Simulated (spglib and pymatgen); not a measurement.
A powder of In2Te3 is cubic.

Simulated powder pattern, Cu Kα, λ = 1.54184 Å (kinematic, ideal powder, no thermal factors, no anomalous dispersion; the 18 strongest lines at most, above 1 %, up to 2θ = 90°):

```json
[
 {"2θ (°)": "20.40", "I/Imax (%)": "3.9"},
 {"2θ (°)": "24.38", "I/Imax (%)": "100"},
 {"2θ (°)": "27.82", "I/Imax (%)": "9.0"},
 {"2θ (°)": "28.22", "I/Imax (%)": "4.0"},
 {"2θ (°)": "31.27", "I/Imax (%)": "4.4"},
 {"2θ (°)": "34.07", "I/Imax (%)": "4.9"},
 {"2θ (°)": "35.40", "I/Imax (%)": "4.1"},
 {"2θ (°)": "36.37", "I/Imax (%)": "5.6"},
 {"2θ (°)": "39.15", "I/Imax (%)": "5.0"},
 {"2θ (°)": "40.33", "I/Imax (%)": "68"},
 {"2θ (°)": "47.69", "I/Imax (%)": "39"},
 {"2θ (°)": "58.36", "I/Imax (%)": "9.5"},
 {"2θ (°)": "60.77", "I/Imax (%)": "4.8"},
 {"2θ (°)": "62.71", "I/Imax (%)": "3.9"},
 {"2θ (°)": "64.19", "I/Imax (%)": "14"},
 {"2θ (°)": "73.33", "I/Imax (%)": "17"},
 {"2θ (°)": "78.60", "I/Imax (%)": "8.3"},
 {"2θ (°)": "87.18", "I/Imax (%)": "4.6"}
]
```

**Question.** Assign Miller indices and find the cell.

**Answer.** Centring F, a = 18.974 Å, b = 18.974 Å, c = 18.974 Å, α = 90.00°, β = 90.00°, γ = 90.00°. Lines: 20.40° (331), 24.38° (333)+(511), 27.82° (531), 28.22° (600)+(442), 31.27° (622), 34.07° (640), 35.40° (642), 36.37° (731)+(553), 39.15° (820)+(644), 40.33° (660), 47.69° (933)+(755), 58.36° (12 0 0)+(884), 60.77° (11 5 3)+(975), 62.71° (886)+(12 4 2), 64.19° (993)+(11 5 5), 73.33° (12 6 6)+(10 10 4), 78.60° (15 3 3)+(999), 87.18° (12 12 0)+(16 4 4). The structure behind the pattern has space group F-43m (No. 216); the lines alone need not fix it.

Coordinates from mp-622511 of the Materials Project (computed, not measured). Worked out with spglib and pymatgen to 0.01 Å.
